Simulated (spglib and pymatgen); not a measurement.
This cell was written in a non-standard basis with a shifted origin.

```
CELL_PARAMETERS angstrom
     -4.91085     1.98623     4.05725
      2.78312     1.83264    -0.28551
     -7.09001     3.86261    -5.14077
ATOMIC_POSITIONS crystal
  C  0.64955 0.70411 0.50108
  C  0.14955 0.70411 0.50108
  Mn 0.14955 0.70411 0.00108
  Nb 0.26801 0.45358 0.63209
  Nb 0.51691 0.94207 0.37168
  Nb 0.78219 0.46615 0.63048
  Nb 0.03109 0.95464 0.37007
  S  0.87662 0.25369 0.82359
  S  0.91524 0.14584 0.17712
  S  0.42248 0.15453 0.17857
  S  0.38386 0.26238 0.82504
```

Question: What is the symmetry of this crystal? Give space group, standard cell and sites.

Answer: Monoclinic, point group 2/m, Pearson symbol mP11; the primitive cell holds 11 atoms. Sites, in one of the equivalent choices of origin:

Space group P2/m (No. 10); a = 5.7738 Å, b = 3.3445 Å, c = 8.9683 Å, α = γ = 90.00°, β = 101.64°

```csv
atom,site,symmetry,x,y,z
Mn,1a,2/m,0.0000,0.0000,0.0000
Nb,2n,m,0.3674,0.5000,0.6294
Nb,2m,m,0.1185,0.0000,0.3690
C,1g,2/m,0.5000,0.0000,0.5000
C,1f,2/m,0.0000,0.5000,0.5000
S,2n,m,0.2343,0.5000,0.1760
S,2m,m,0.7271,0.0000,0.1775
```

Structure: Materials Project mp-1221653, relaxed with DFT. Worked out with spglib and pymatgen to 0.01 Å.
